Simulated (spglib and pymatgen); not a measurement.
This cell was written in a non-standard basis with a shifted origin.

```
CELL_PARAMETERS angstrom
     -2.85069    -5.86531    -0.04890
      7.90548     1.77865     1.66531
     -4.18157    -1.59768     4.87298
ATOMIC_POSITIONS crystal
  Ge 0.02655 0.79158 0.25775
  Ni 0.30685 0.62778 0.20235
  Ni 0.24975 0.18898 0.38235
  Ni 0.88005 0.62878 0.56155
  Ni 0.54515 0.59008 0.40075
  Ni 0.77885 0.59098 0.96485
  Ni 0.42295 0.39388 0.76265
  Ni 0.74625 0.95538 0.31315
  Ni 0.17305 0.95438 0.95395
  Ni 0.00645 0.18568 0.02925
  Ni 0.63015 0.18928 0.75285
  Ni 0.26395 0.64318 0.84055
  Ni 0.78915 0.93998 0.67495
  Ni 0.50795 0.99308 0.11475
  Ni 0.04665 0.39748 0.48625
  Ni 0.27425 0.99218 0.55065
  Ni 0.80335 0.39418 0.13315
  P  0.69475 0.79008 0.92735
  P  0.02655 0.29158 0.75775
  P  0.66805 0.26028 0.42215
  P  0.35835 0.79308 0.58815
  P  0.38505 0.32288 0.09335
```

### Question
Find the space group, the conventional cell and the occupied Wyckoff positions.

### Answer
Triclinic, point group -1, Pearson symbol aP22; the primitive cell holds 22 atoms. Sites, in one of the equivalent choices of origin:

Space group P-1 (No. 2); a = 6.5216 Å, b = 6.6169 Å, c = 6.6981 Å, α = 98.74°, β = 102.54°, γ = 119.20°

| atom | site | symmetry | x | y | z |
|---|---|---|---|---|---|
| Ni | 2i | 1 | 0.2799 | 0.6430 | 0.2985 |
| Ni | 2i | 1 | 0.5858 | 0.7285 | 0.1059 |
| Ni | 2i | 1 | 0.5559 | 0.4446 | 0.3362 |
| Ni | 2i | 1 | 0.6142 | 0.0828 | 0.3516 |
| Ni | 2i | 1 | 0.2059 | 0.0049 | 0.1023 |
| Ni | 2i | 1 | 0.0471 | 0.2071 | 0.2994 |
| Ni | 2i | 1 | 0.8258 | 0.3754 | 0.1026 |
| Ni | 2i | 1 | 0.0163 | 0.1962 | 0.6628 |
| Ge | 1g | -1 | 0.0000 | 0.5000 | 0.5000 |
| P | 2i | 1 | 0.1728 | 0.3356 | 0.0313 |
| P | 2i | 1 | 0.3303 | 0.1696 | 0.4985 |
| P | 1d | -1 | 0.5000 | 0.0000 | 0.0000 |

The structure is the DFT-relaxed one (GGA, GGA+U or r2SCAN) of Materials Project entry mp-1210211. Worked out with spglib and pymatgen to 0.01 Å.
